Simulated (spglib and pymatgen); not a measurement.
```yaml
crystal:
  lattice:
    - [12.34245, 0.00000, 0.00000]
    - [0.00000, 4.19216, 0.00000]
    - [0.00000, 0.00000, 5.72376]
  atoms:
    - { symbol: Cu, position: [0.83666, 0.25000, 0.61056] }
    - { symbol: Cu, position: [0.16334, 0.75000, 0.38944] }
    - { symbol: Cu, position: [0.66334, 0.75000, 0.11056] }
    - { symbol: Cu, position: [0.33666, 0.25000, 0.88944] }
    - { symbol: Te, position: [0.66506, 0.25000, 0.86192] }
    - { symbol: Te, position: [0.33494, 0.75000, 0.13808] }
    - { symbol: Te, position: [0.83494, 0.75000, 0.36192] }
    - { symbol: Te, position: [0.16506, 0.25000, 0.63808] }
    - { symbol: As, position: [0.98229, 0.25000, 0.87472] }
    - { symbol: As, position: [0.01771, 0.75000, 0.12528] }
    - { symbol: As, position: [0.51771, 0.75000, 0.37472] }
    - { symbol: As, position: [0.48229, 0.25000, 0.62528] }
```

**Question.** Give the reciprocal lattice vectors (with 2π) and the volume of the Brillouin zone.

**Answer.** rows in 1/Å:
```
0.5091  0.0000  0.0000
0.0000  1.4988  0.0000
0.0000  0.0000  1.0977
```

Zone volume 0.8376 Å⁻³.

**Question.** How many irreducible k-points remain of a Γ-centred 3×8×6 mesh, with time reversal?

**Answer.** 40 of 144.

Coordinates from mp-1184180 of the Materials Project (computed, not measured). By spglib and pymatgen, symprec 0.01 Å.
